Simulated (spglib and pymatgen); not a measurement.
Sr2MgMoO6 in I4/m

Space group I4/m (No. 87); a = 5.6395 Å, b = 5.6395 Å, c = 8.0397 Å, α = 90.00°, β = 90.00°, γ = 90.00°

```csv
atom,site,symmetry,x,y,z
Sr,4d,-4..,0.0000,0.5000,0.2500
Mg,2b,4/m..,0.0000,0.0000,0.5000
Mo,2a,4/m..,0.0000,0.0000,0.0000
O,4e,4..,0.0000,0.0000,0.2418
O,8h,m..,0.2738,0.2088,0.0000
```

### Question
List all atoms of the conventional cell.

### Answer
20 atoms, in fractional coordinates:

```json
[
 {"atom": "Sr", "x": "0.0000", "y": "0.5000", "z": "0.2500"},
 {"atom": "Sr", "x": "0.0000", "y": "0.5000", "z": "0.7500"},
 {"atom": "Sr", "x": "0.5000", "y": "0.0000", "z": "0.2500"},
 {"atom": "Sr", "x": "0.5000", "y": "0.0000", "z": "0.7500"},
 {"atom": "Mg", "x": "0.0000", "y": "0.0000", "z": "0.5000"},
 {"atom": "Mg", "x": "0.5000", "y": "0.5000", "z": "0.0000"},
 {"atom": "Mo", "x": "0.0000", "y": "0.0000", "z": "0.0000"},
 {"atom": "Mo", "x": "0.5000", "y": "0.5000", "z": "0.5000"},
 {"atom": "O", "x": "0.0000", "y": "0.0000", "z": "0.2418"},
 {"atom": "O", "x": "0.0000", "y": "0.0000", "z": "0.7582"},
 {"atom": "O", "x": "0.5000", "y": "0.5000", "z": "0.2582"},
 {"atom": "O", "x": "0.5000", "y": "0.5000", "z": "0.7418"},
 {"atom": "O", "x": "0.2088", "y": "0.7262", "z": "0.0000"},
 {"atom": "O", "x": "0.2262", "y": "0.2912", "z": "0.5000"},
 {"atom": "O", "x": "0.2738", "y": "0.2088", "z": "0.0000"},
 {"atom": "O", "x": "0.2912", "y": "0.7738", "z": "0.5000"},
 {"atom": "O", "x": "0.7088", "y": "0.2262", "z": "0.5000"},
 {"atom": "O", "x": "0.7262", "y": "0.7912", "z": "0.0000"},
 {"atom": "O", "x": "0.7738", "y": "0.7088", "z": "0.5000"},
 {"atom": "O", "x": "0.7912", "y": "0.2738", "z": "0.0000"}
]
```

The structure is the DFT-relaxed one (GGA, GGA+U or r2SCAN) of Materials Project entry mp-1078539. (spglib and pymatgen; tolerance 0.01 Å.)
